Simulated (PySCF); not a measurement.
# Computed properties of Si(H)2(vinyl)2 (C4H8Si), SMILES C=C[SiH2]C=C

Si(H)2(vinyl)2 (C4H8Si), SMILES C(=C)[SiH2]C=C. The structure is a stationary point at ωB97X-D3(BJ)/def2-SVP. One conformer was computed; it need not be the lowest. All values are computed for the isolated molecule unless a solvent is named; none is compared with measurement here.

**Structure.** The optimised structure has C2 symmetry. All 33 harmonic modes at ωB97X-D3(BJ)/def2-SVP (PySCF) are real, so it is a minimum. With heavy atoms numbered as in [SiH2:1]([CH:2]=[CH2:3])[CH:4]=[CH2:5], the shortest bond between them is C4–C5 at 1.339 Å and the longest Si1–C2 at 1.874 Å.

**Vibrations.** The strongest infrared lines (harmonic, unscaled, degenerate partners summed) lie at 878 cm⁻¹ (331 km/mol, H 83 %, Si 14 %), 2237 cm⁻¹ (135 km/mol, H 96 %), 2237 cm⁻¹ (99 km/mol, H 98 %). The softest mode is at 71 cm⁻¹ and the zero-point energy is 64.6 kcal/mol.

**Electronic structure.** B3LYP/def2-TZVP (PySCF) places the frontier levels at -7.56 and -0.91 eV, a gap of 6.65 eV, and gives a dipole moment of 0.69 D and a mean polarisability of 76.4 bohr³. PBE/def2-TZVP (PySCF) at the same geometry gives -6.69 and -1.69 eV, so its gap is 1.65 eV narrower. An orbital gap is neither the optical nor the fundamental gap.

**Excitations.** TDA-PBE0/def2-SVPD (PySCF) has S1 at 6.19 eV (200 nm, f = 0.077, bright); the most intense of the 10 singlets computed lies at 7.37 eV (f = 0.82). T1 (TDA) is at 4.15 eV, 2.04 eV under S1. TDA-PBE/def2-SVPD (PySCF) puts S1 at 5.35 eV. No vertical singlet excitation falls in the visible range (under 3.1 eV).

**NMR.** GIAO shifts at HF/pcSseg-1 (PySCF) (non-relativistic, atoms alike by connectivity averaged): ¹³C from 143.0 to 148.0 ppm against TMS; ¹H from 4.5 to 6.6 ppm against TMS; ²⁹Si at -30.1 ppm against TMS.

**Solvation.** SMD-M06-2X/def2-SVP (PySCF) gives 3.1 kcal/mol in water, -2.1 kcal/mol in dichloromethane, -0.9 kcal/mol in ethanol (1 M in both phases, gas-phase geometry); of these solvents dichloromethane holds the molecule best.
